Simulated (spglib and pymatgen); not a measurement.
# Al$_{2}$Si$_{2}$H$_{4}$O$_{9}$: one structure

Space group Cc (No. 9); a = 5.2152 Å, b = 9.0575 Å, c = 14.5899 Å, α = γ = 90.00°, β = 96.42°

| atom | site | symmetry | x | y | z |
|---|---|---|---|---|---|
| Al | 4a | 1 | 0.0856 | 0.2545 | 0.2692 |
| Al | 4a | 1 | 0.0799 | 0.0810 | 0.7709 |
| Si | 4a | 1 | 0.4865 | 0.0990 | 0.9606 |
| Si | 4a | 1 | 0.0000 | 0.0727 | 0.4613 |
| H | 4a | 1 | 0.0071 | 0.6831 | 0.3460 |
| H | 4a | 1 | 0.2039 | 0.2411 | 0.6417 |
| H | 4a | 1 | 0.1914 | 0.4476 | 0.1482 |
| H | 4a | 1 | 0.2182 | 0.0830 | 0.1436 |
| O | 4a | 1 | 0.0399 | 0.2378 | 0.5081 |
| O | 4a | 1 | 0.2424 | 0.0281 | 0.0084 |
| O | 4a | 1 | 0.2343 | 0.5059 | 0.4950 |
| O | 4a | 1 | 0.4205 | 0.1093 | 0.8497 |
| O | 4a | 1 | 0.4948 | 0.5822 | 0.3502 |
| O | 4a | 1 | 0.4143 | 0.2767 | 0.3439 |
| O | 4a | 1 | 0.2571 | 0.2192 | 0.7063 |
| O | 4a | 1 | 0.2557 | 0.3940 | 0.2034 |
| O | 4a | 1 | 0.1738 | 0.0855 | 0.2065 |

Primitive lattice vectors (Å):
```
 2.6076  -4.5287   0.0000
 2.6076   4.5287   0.0000
-1.6318   0.0000  14.4984
```

### Question
Compute the reciprocal basis b1, b2, b3 (a_i·b_j = 2π δ_ij).

### Answer
rows in 1/Å:
```
 1.2048  -0.6937   0.1356
 1.2048   0.6937   0.1356
 0.0000   0.0000   0.4334
```

Zone volume 0.7244 Å⁻³.

### Question
Reduce the Γ-centred 10×10×4 Monkhorst–Pack mesh by symmetry and time reversal: how many points are left?

### Answer
117 of 400.

Structure: Materials Project mp-721216, relaxed with DFT. (spglib and pymatgen; tolerance 0.01 Å.)
